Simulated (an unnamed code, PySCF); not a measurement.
Reaction (SMILES): [Bi]([Cl])[Cl] -> [Cl][Bi][Cl] as singlet, charge -1 (an electron is taken up)
Structures are relaxed separately at B3LYP-D3(BJ)/def2-TZVP in the unnamed code. Unstable Hartree-Fock reference: [Cl][Bi][Cl] as singlet, charge -1.

Property: adiabatic electron affinity (electronic energy difference), positive where the reaction releases energy, in eV. Valence correlation only, unless marked. Open shells are spin-unrestricted. Spin-orbit coupling is left out. Frozen are the shells of the preceding noble gas and the d and f shells that filled before the atom's block. Past Kr the def2 sets carry scalar-relativistic core potentials. Anions need diffuse functions: def2-D sets add few; the other sets have none. 

```csv
level,program,adiabatic electron affinity (eV)
PBE0/def2-TZVPD,unnamed code,?
TPSSh-D4/def2-TZVPD,PySCF + dftd4,1.73
HSE06/def2-TZVPD,unnamed code,1.73
B2PLYP-D4/def2-TZVPD,unnamed code + dftd4,1.78
CCSD/def2-TZVPP,unnamed code,1.61
```

Question: What belongs in the gaps?

Answer: 
- PBE0/def2-TZVPD, adiabatic electron affinity (eV): 1.74
